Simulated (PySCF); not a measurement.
Gas-phase reaction: 2 Sb + 3 I2 ⇌ 2 SbI3

Method: PySCF energies plus ideal-gas RRHO corrections (1 bar). † marks an energy on the PBE0/def2-TZVP geometry and frequencies. MP2 and CCSD(T) freeze the core. Open shells (unrestricted): Sb (multiplicity 4); the rest are closed-shell singlets. I, Sb: scalar-relativistic def2 core potential, no spin-orbit coupling. MP2 isn't extrapolated to the basis-set limit. CCSD(T) isn't extrapolated to the basis-set limit.

ωB97M-V/def2-TZVP† gives ΔH°(298 K) = -766 kJ.

**Question.** What do CCSD(T)/def2-TZVPP†, MP2/def2-SVP†, M06-2X/def2-TZVP† give?

**Answer.** CCSD(T)/def2-TZVPP†: -729 kJ; MP2/def2-SVP†: -682 kJ; M06-2X/def2-TZVP†: -669 kJ. For scale, ΔH°(298 K) is -766 kJ at this level, -813 kJ at ωB97X-V/def2-TZVP†, and runs from -992 to -454 kJ over the 18 levels computed.
